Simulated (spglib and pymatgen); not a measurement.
**SmHg₃ structure problem**

This cell was written in a non-standard basis with a shifted origin.

```cif
data_Hg6Sm2
_chemical_formula_sum 'Hg6 Sm2'
_space_group_name_H-M_alt 'P 1'
_space_group_IT_number 1
_cell_length_a 8.35610
_cell_length_b 4.99614
_cell_length_c 6.69798
_cell_angle_alpha 90.000
_cell_angle_beta 66.373
_cell_angle_gamma 53.280
loop_
_space_group_symop_operation_xyz
  'x, y, z'
loop_
_atom_site_label
_atom_site_type_symbol
_atom_site_fract_x
_atom_site_fract_y
_atom_site_fract_z
_atom_site_occupancy
Hg1 Hg 0.18803 0.84744 0.20148 1
Hg2 Hg 0.02439 0.51107 0.03785 1
Hg3 Hg 0.02439 0.51107 0.52875 1
Hg4 Hg 0.69713 0.33834 0.69238 1
Hg5 Hg 0.53349 0.00197 0.52875 1
Hg6 Hg 0.69713 0.33834 0.20148 1
Sm1 Sm 0.52743 0.00804 0.03178 1
Sm2 Sm 0.19409 0.84137 0.69845 1
```

**Question.** What is the symmetry of this crystal? Give space group, standard cell and sites.

**Answer.** Hexagonal, point group 6/mmm, Pearson symbol hP8; the primitive cell holds 8 atoms. Sites, in one of the equivalent choices of origin:

Space group P6₃/mmc (No. 194); a = b = 6.698 Å, c = 4.996 Å, α = β = 90.00°, γ = 120.00°

```csv
atom,site,symmetry,x,y,z
Sm,2d,-6m2,0.6667,0.3333,0.2500
Hg,6h,mm2,0.1636,0.3273,0.2500
```

Structure: Materials Project mp-867879, relaxed with DFT. Analysis: spglib and pymatgen, 0.01 Å.
